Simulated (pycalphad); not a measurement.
All values are pycalphad results on the COST 507 light-alloy database (1999) (1 atm), not direct measurements. The database dates from 1999; later assessments differ in places, in temperatures and in the compounds included. Amounts are mole fractions of atoms. Kinetics are ignored, which matters at the lower temperatures.

**Question.** Give the equilibrium state of Ti-0.2003Mo (wt.%) at 500 K.

**Answer.** hcp, fraction 0.999, with 0.07 Mo wt.%; bcc, fraction 0.001, with 79.4 Mo wt.%.
